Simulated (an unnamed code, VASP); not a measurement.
# Mg3SbF3 in two plane-wave programs

Aim: how closely do two programs agree when they are given the same cell, functional and k mesh? The cell is generated by rule, not measured, and may not be a known phase. The cell is taken from a series of runs on this material, whose earlier steps may have relaxed, scaled, displaced or heated it; both programs get it as it stands.

Program: the unnamed code. Level of theory: plane waves, with VASP 6.6.1 beside it; PBEsol. Results are calculated unless marked as measured.

The structure was built from a prototype and need not be the compound's stable phase.

## (1) The structure

The structure is trigonal, space group R3m (No. 160). The conventional cell has a = 7.727 Å, b = 7.727 Å, c = 9.072 Å, α = 90.00°, β = 90.00°, γ = 120.00°. Nearest to Mg lie 2 F at 1.91 Å. Nearest to Sb lie 3 Mg at 2.75 Å. F has 2 Mg at 1.91 Å nearest. Farther neighbours and most contacts between anions are not listed.

## (2) VASP: zone-centre phonons, PBEsol

Second derivatives magnify differences that forces hide, and they need a tight electronic threshold.

Lines of VASP's logs that name or quote its potential files are left out.

File INCAR:

```
SYSTEM = Mg3SbF3
PREC = Accurate
ENCUT = 600
EDIFF = 1E-08
NELM = 120
ISMEAR = 0
SIGMA = 0.01
LREAL = .FALSE.
ALGO = Normal
GGA = PS
NBANDS = 23
LORBIT = 11
LWAVE = .FALSE.
LCHARG = .FALSE.
ISIF = 2
IBRION = 8
LEPSILON = .TRUE.
LASPH = .TRUE.
GGA_COMPAT = .FALSE.
EFERMI = MIDGAP
KPAR = 2
```

File POSCAR:

```
Mg3SbF3
1.0
    3.8636943756      2.2307049878      3.0241099165
   -3.8636943756      2.2307049878      3.0241099165
    0.0000000000     -4.4614099756      3.0241099165
Mg Sb F
3 1 3
Direct
    0.5840047959      0.5840047959      0.9852192262
    0.9852192262      0.5840047959      0.5840047959
    0.5840047959      0.9852192262      0.5840047959
    0.4572804477      0.4572804477      0.4572804477
    0.9280375551      0.9280375551      0.5414318795
    0.5414318795      0.9280375551      0.9280375551
    0.9280375551      0.5414318795      0.9280375551
```

File KPOINTS:

```
Automatic mesh
0
Gamma
6 6 6
0 0 0
```

The projector-augmented-wave data sets are Mg, Sb and F (PBE family, release 64).

The run is started by

```
$ mpirun -np 2 vasp_std
```

Numbers of over 12 decimals in the logs are rounded to 6 here.

What it wrote:

```text
[banner, memory and clock lines left out]
running    2 mpi-ranks, on    1 nodes
 distrk:  each k-point on    1 cores,    2 groups
 distr:  one band on    1 cores,    1 groups

 POSCAR found type information on POSCAR MgSbF
 POSCAR found :  3 types and       7 ions
|                                                                             |
|               ----> ADVICE to this user running VASP <----                  |
|                                                                             |
|     You enforced a specific xc type in the INCAR file but a different       |
|     [... a line on the potential file left out ...]
|     I HOPE YOU KNOW WHAT YOU ARE DOING!                                     |
|                                                                             |

 LDA part: xc-table for (Slater+PW92), standard interpolation
 POSCAR, INCAR and KPOINTS ok, starting setup
 FFT: planning ... GRIDC
 FFT: planning ... GRID_SOFT
 FFT: planning ... GRID
 WAVECAR not read
 entering main loop
       N       E                     dE             d eps       ncg     rms          rms(c)
DAV:   1     0.231870239447E+03    0.23187E+03   -0.14548E+04  1472   0.130E+03
DAV:   2    -0.916392750988E+01   -0.24103E+03   -0.22696E+03  2015   0.259E+02
DAV:   3    -0.332688512390E+02   -0.24105E+02   -0.23980E+02  1773   0.936E+01
DAV:   4    -0.335778607844E+02   -0.30901E+00   -0.30893E+00  1710   0.122E+01
DAV:   5    -0.335827688479E+02   -0.49081E-02   -0.49079E-02  1829   0.154E+00    0.950E+00
DAV:   6    -0.308090673324E+02    0.27737E+01   -0.10922E+01  1808   0.215E+01    0.383E+00
DAV:   7    -0.306985054115E+02    0.11056E+00   -0.40672E-01  1528   0.389E+00    0.235E+00
DAV:   8    -0.306635245930E+02    0.34981E-01   -0.16241E-01  1801   0.292E+00    0.386E-01
DAV:   9    -0.306661736198E+02   -0.26490E-02   -0.18995E-02  1733   0.860E-01    0.248E-01
DAV:  10    -0.306669531594E+02   -0.77954E-03   -0.25868E-03  1773   0.318E-01    0.666E-02
DAV:  11    -0.306668791224E+02    0.74037E-04   -0.51413E-04  1703   0.141E-01    0.316E-02
DAV:  12    -0.306670535770E+02   -0.17445E-03   -0.20355E-04  1598   0.783E-02    0.895E-03
DAV:  13    -0.306670588259E+02   -0.52489E-05   -0.13059E-05  1874   0.225E-02    0.531E-03
DAV:  14    -0.306670608169E+02   -0.19911E-05   -0.24883E-06  1584   0.976E-03    0.112E-03
DAV:  15    -0.306670609467E+02   -0.12974E-06   -0.15764E-07  1843   0.254E-03    0.661E-04
DAV:  16    -0.306670609615E+02   -0.14831E-07   -0.46140E-08  1633   0.152E-03    0.299E-04
DAV:  17    -0.306670609639E+02   -0.23833E-08   -0.13059E-08  1355   0.762E-04
   1 F= -.30667061E+02 E0= -.30667061E+02  d E =0.000000E+00
 Linear response reoptimize wavefunctions to high precision
DAV:   1    -0.306670609635E+02    0.38381E-09   -0.20971E-09  1128   0.337E-04
DAV:   2    -0.306670609636E+02   -0.40927E-10   -0.23205E-10  1114   0.104E-04
 Linear response G [H, r] |phi>, progress :
  Direction:   1
       N       E                     dE             d eps       ncg     rms
RMM:   1    -0.119262543985E+03   -0.11926E+03    0.21221E+02  3467   0.904E+01
RMM:   2    -0.118669812849E+03    0.59273E+00   -0.10527E+01  2539   0.150E+01
RMM:   3    -0.118596374936E+03    0.73438E-01   -0.49861E-01  2629   0.301E+00
RMM:   4    -0.118593030541E+03    0.33444E-02   -0.22939E-02  2611   0.534E-01
RMM:   5    -0.118592217271E+03    0.81327E-03   -0.10823E-03  2735   0.133E-01
RMM:   6    -0.118592242131E+03   -0.24860E-04   -0.24580E-04  2804   0.328E-02
RMM:   7    -0.118592225969E+03    0.16162E-04    0.13555E-05  2824   0.823E-03
RMM:   8    -0.118592229641E+03   -0.36719E-05   -0.23403E-05  2724   0.219E-03
RMM:   9    -0.118592229107E+03    0.53407E-06   -0.97034E-06  2314   0.996E-04
RMM:  10    -0.118592228541E+03    0.56624E-06    0.39699E-08  1950   0.680E-04
RMM:  11    -0.118592228378E+03    0.16265E-06    0.42192E-06  1804   0.618E-04
RMM:  12    -0.118592228314E+03    0.63701E-07   -0.73132E-06  1695   0.605E-04
RMM:  13    -0.118592228536E+03   -0.22166E-06   -0.97402E-06  1614   0.605E-04
RMM:  14    -0.118592228426E+03    0.11044E-06   -0.11154E-05  1534   0.601E-04
 Linear response G [H, r] |phi>, progress :
  Direction:   2
       N       E                     dE             d eps       ncg     rms
RMM:   1    -0.124179131947E+03   -0.12418E+03    0.18396E+02  3470   0.906E+01
RMM:   2    -0.125521786575E+03   -0.13427E+01   -0.10187E+01  2539   0.151E+01
RMM:   3    -0.125439210386E+03    0.82576E-01   -0.47091E-01  2639   0.301E+00
RMM:   4    -0.125440409305E+03   -0.11989E-02   -0.17071E-02  2628   0.538E-01
RMM:   5    -0.125440279442E+03    0.12986E-03   -0.12531E-03  2739   0.136E-01
RMM:   6    -0.125440274334E+03    0.51072E-05   -0.13380E-04  2828   0.347E-02
RMM:   7    -0.125440271620E+03    0.27144E-05   -0.83583E-06  2850   0.842E-03
[...]
RMM:   3    -0.303452997008E-02    0.49465E-04   -0.54324E-05  5316   0.416E-02    0.218E-02
RMM:   4    -0.301661552646E-02    0.17914E-04   -0.18306E-05  5250   0.232E-02    0.741E-03
RMM:   5    -0.301322760203E-02    0.33879E-05   -0.28880E-06  5351   0.105E-02    0.240E-03
RMM:   6    -0.300694345203E-02    0.62842E-05   -0.90364E-07  5213   0.490E-03    0.618E-04
RMM:   7    -0.300649511365E-02    0.44834E-06   -0.36528E-08  5335   0.125E-03    0.238E-04
[...]
RMM:  12    -0.325601209103E-01   -0.46101E-08   -0.26498E-09  8928   0.111E-05    0.933E-07
 first order change of Fermi-energy   0.15420E-04
 force on displaced ion       4 direction 1 :  -7.121   0.001   0.000
 Born effective charge ion    4 direction 1 :  -1.848  -0.000  -0.000
 Linear response progress:
  Degree of freedom:   5/  8
       N       E                     dE             d eps       ncg     rms          rms(c)
RMM:   1    -0.333008393767E-01   -0.33301E-01    0.19832E-02  2679   0.724E-01
RMM:   2    -0.322052689880E-01    0.10956E-02   -0.20738E-03  2473   0.140E-01    0.574E-02
RMM:   3    -0.322826855483E-01   -0.77417E-04   -0.23422E-04  2538   0.537E-02    0.305E-02
RMM:   4    -0.325261172424E-01   -0.24343E-03   -0.11766E-04  2447   0.351E-02    0.686E-03
RMM:   5    -0.325358878106E-01   -0.97706E-05   -0.47682E-06  2583   0.832E-03    0.303E-03
RMM:   6    -0.325334936899E-01    0.23941E-05   -0.57759E-07  2613   0.293E-03    0.111E-03
RMM:   7    -0.325336765816E-01   -0.18289E-06   -0.74165E-08  2598   0.102E-03    0.298E-04
RMM:   8    -0.325320889334E-01    0.15876E-05   -0.69204E-09  2510   0.363E-04    0.636E-05
RMM:   9    -0.325321317189E-01   -0.42785E-07   -0.41189E-10  2665   0.116E-04    0.247E-05
RMM:  10    -0.325322068351E-01   -0.75116E-07    0.17977E-11  2619   0.578E-05    0.796E-06
RMM:  11    -0.325322149010E-01   -0.80660E-08   -0.17028E-10  2530   0.220E-05    0.223E-06
 first order change of Fermi-energy  -0.10275E+00
 force on displaced ion       4 direction 3 :   0.000  -0.000  -4.949
 Born effective charge ion    4 direction 3 :   0.000  -0.000  -1.499
 Linear response progress:
  Degree of freedom:   6/  8
       N       E                     dE             d eps       ncg     rms          rms(c)
RMM:   1    -0.539285618083E+00   -0.53929E+00    0.80610E-01  9544   0.420E+00
RMM:   2    -0.537159124593E+00    0.21265E-02   -0.90440E-03  8370   0.593E-01    0.106E-01
RMM:   3    -0.538495931300E+00   -0.13368E-02   -0.59243E-04  7997   0.149E-01    0.580E-02
RMM:   4    -0.540298347772E+00   -0.18024E-02   -0.51067E-04  8068   0.117E-01    0.128E-02
RMM:   5    -0.540293103640E+00    0.52441E-05   -0.21814E-05  9109   0.223E-02    0.242E-03
RMM:   6    -0.540240853615E+00    0.52250E-04   -0.63252E-07  8626   0.491E-03    0.918E-04
RMM:   7    -0.540244726458E+00   -0.38728E-05   -0.13251E-07  9254   0.163E-03    0.210E-04
RMM:   8    -0.540245357187E+00   -0.63073E-06   -0.93874E-09  9429   0.315E-04    0.697E-05
RMM:   9    -0.540245741532E+00   -0.38435E-06   -0.34046E-09  9075   0.132E-04    0.151E-05
RMM:  10    -0.540245815567E+00   -0.74034E-07   -0.15729E-09  9606   0.354E-05    0.716E-06
RMM:  11    -0.540245725385E+00    0.90182E-07   -0.48180E-09  8822   0.246E-05    0.151E-06
RMM:  12    -0.540245723047E+00    0.23380E-08    0.26217E-08  9223   0.128E-05    0.528E-07
 first order change of Fermi-energy   0.12813E-04
 force on displaced ion       5 direction 1 : -10.248   0.002   0.001
 Born effective charge ion    5 direction 1 :  -1.711  -0.000  -0.000
 Linear response progress:
  Degree of freedom:   7/  8
       N       E                     dE             d eps       ncg     rms          rms(c)
RMM:   1    -0.539466337564E+00   -0.53947E+00    0.66837E-01  5934   0.418E+00
RMM:   2    -0.535964902032E+00    0.35014E-02   -0.93106E-03  5089   0.574E-01    0.103E-01
RMM:   3    -0.537223256582E+00   -0.12584E-02   -0.74014E-04  5242   0.151E-01    0.525E-02
RMM:   4    -0.538414519736E+00   -0.11913E-02   -0.17283E-04  4858   0.725E-02    0.164E-02
RMM:   5    -0.538822321285E+00   -0.40780E-03   -0.27959E-05  5221   0.278E-02    0.616E-03
RMM:   6    -0.538724195500E+00    0.98126E-04   -0.42639E-06  5120   0.103E-02    0.163E-03
RMM:   7    -0.538751833346E+00   -0.27638E-04   -0.15832E-07  5526   0.338E-03    0.681E-04
RMM:   8    -0.538741129200E+00    0.10704E-04   -0.54098E-08  5143   0.136E-03    0.218E-04
RMM:   9    -0.538742978250E+00   -0.18490E-05   -0.68299E-08  5525   0.446E-04    0.690E-05
RMM:  10    -0.538743402528E+00   -0.42428E-06    0.24114E-09  5516   0.156E-04    0.152E-05
RMM:  11    -0.538743248812E+00    0.15372E-06    0.23502E-08  5574   0.411E-05    0.863E-06
RMM:  12    -0.538743168933E+00    0.79879E-07   -0.62594E-08  5310   0.336E-05    0.262E-06
RMM:  13    -0.538743221561E+00   -0.52627E-07   -0.13315E-07  5764   0.194E-05    0.255E-06
RMM:  14    -0.538743195078E+00    0.26483E-07   -0.90889E-08  5527   0.162E-05    0.526E-07
RMM:  15    -0.538743196875E+00   -0.17968E-08   -0.11343E-08  4266   0.128E-05    0.161E-07
 first order change of Fermi-energy  -0.11934E+00
 force on displaced ion       5 direction 2 :  -0.000  -4.489  -2.776
 Born effective charge ion    5 direction 2 :   0.000  -0.888  -0.507
 Linear response progress:
  Degree of freedom:   8/  8
       N       E                     dE             d eps       ncg     rms          rms(c)
RMM:   1    -0.540142532938E+00   -0.54014E+00    0.70165E-01  5809   0.427E+00
RMM:   2    -0.536034967295E+00    0.41076E-02   -0.90805E-03  5029   0.602E-01    0.953E-02
RMM:   3    -0.537297212027E+00   -0.12622E-02   -0.60172E-04  5060   0.147E-01    0.504E-02
RMM:   4    -0.538696915063E+00   -0.13997E-02   -0.22246E-04  4763   0.826E-02    0.121E-02
RMM:   5    -0.538907534943E+00   -0.21062E-03   -0.19553E-05  5680   0.200E-02    0.576E-03
RMM:   6    -0.538827976675E+00    0.79558E-04   -0.18454E-06  4829   0.817E-03    0.102E-03
RMM:   7    -0.538843066278E+00   -0.15090E-04   -0.81427E-08  5397   0.176E-03    0.682E-04
RMM:   8    -0.538840951639E+00    0.21146E-05   -0.72578E-08  5048   0.137E-03    0.106E-04
RMM:   9    -0.538840124271E+00    0.82737E-06   -0.13027E-08  5467   0.263E-04    0.588E-05
RMM:  10    -0.538840325021E+00   -0.20075E-06   -0.41680E-08  5408   0.179E-04    0.182E-05
RMM:  11    -0.538840458249E+00   -0.13323E-06   -0.29333E-09  5629   0.615E-05    0.761E-06
RMM:  12    -0.538840412367E+00    0.45882E-07   -0.11276E-07  5563   0.334E-05    0.242E-06
RMM:  13    -0.538840378463E+00    0.33904E-07   -0.88880E-08  5359   0.150E-05    0.152E-06
RMM:  14    -0.538840390912E+00   -0.12449E-07   -0.96355E-08  5149   0.148E-05    0.301E-07
RMM:  15    -0.538840386860E+00    0.40524E-08   -0.63568E-09  3740   0.113E-05    0.966E-08
 first order change of Fermi-energy  -0.30354E+00
 force on displaced ion       5 direction 3 :   0.000  -2.778  -3.510
 Born effective charge ion    5 direction 3 :   0.000  -0.563  -1.250
 Born effective charges drift removed
 Linear response finished
```

(Continued in part 2 of 3.)

[Lines on the potential files, build, host, timing and source positions are cut from VASP's logs without a mark.]

[Logs are printed without paths, hosts, clocks, repeated set-up lines and the standing remarks that a program may print on its own settings, such as how far it seeks lower states.]

[Hosts, paths, dates, database ids (printed as entryN), source tags and the programs' standing remarks are cut or masked in the printed files.]

[VASP runs that did not converge can be left out without a line of their own.]
